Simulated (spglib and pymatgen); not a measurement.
An unreduced description of a crystal follows.

```yaml
crystal:
  lattice:
    - [4.30828, -4.30828, -3.59314]
    - [8.61656, -8.61656, 0.00000]
    - [0.00000, -8.61656, 7.18629]
  atoms:
    - { symbol: Cd, position: [0.92958, 0.68089, 0.15931] }
    - { symbol: Ge, position: [0.92958, 0.18089, 0.15931] }
    - { symbol: Te, position: [0.17448, 0.88523, 0.50573] }
    - { symbol: Te, position: [0.37752, 0.78371, 0.15931] }
    - { symbol: Te, position: [0.37752, 0.13013, 0.15931] }
    - { symbol: Te, position: [0.78880, 0.92449, 0.81289] }
    - { symbol: Tl, position: [0.92958, 0.68089, 0.65931] }
    - { symbol: Tl, position: [0.92958, 0.18089, 0.65931] }
```

Problem. What is the symmetry of this crystal? Give space group, standard cell and sites.

Solution. Tetragonal, point group -42m, Pearson symbol tI16; the primitive cell holds 8 atoms. Sites, in one of the equivalent choices of origin:

Space group I-42m (No. 121); a = b = 8.6166 Å, c = 7.1863 Å, α = β = γ = 90.00°

| atom | site | symmetry | x | y | z |
|---|---|---|---|---|---|
| Tl | 4c | 222. | 0.0000 | 0.5000 | 0.0000 |
| Cd | 2b | -42m | 0.0000 | 0.0000 | 0.5000 |
| Ge | 2a | -42m | 0.0000 | 0.0000 | 0.0000 |
| Te | 8i | ..m | 0.1732 | 0.1732 | 0.2240 |

Coordinates from mp-568890 of the Materials Project (computed, not measured). Worked out with spglib and pymatgen to 0.01 Å.
